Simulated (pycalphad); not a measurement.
Source of the numbers: pycalphad with the COST 507 light-alloy database (1999); pressure 1 atm. These are 1990s assessments: newer ones move some temperatures and phases. Amounts are mole fractions of atoms. Kinetics are ignored, which matters at the lower temperatures.

Give the equilibrium state of Zr-2.28Al (at.%) at 227 °C.

HCP_A3, fraction 0.940, with 0.82 Al at.%; ALZR3, fraction 0.060, with 25.0 Al at.%.

Give the equilibrium state of Zr-2.28Al (at.%) at 1802 °C.


```
T = 2075.00 K, P = 101325 Pa, N = 1 mol of atoms
G = -152066 J/mol, H = 63321 J/mol, S = 103.80 J/(mol K)  (SER reference)
chemical potentials (J/mol): Zr -150254, Al -229703
phase             fraction      x(Zr)      x(Al)
BCC_A2              0.6519     0.9876     0.0124
LIQUID              0.3481     0.9577     0.0423
```

Database names, with the compositions (at.%) that they take in these runs: ALZR3: Zr 75 Al 25. BCC_A2 is bcc; HCP_A3 is hcp.
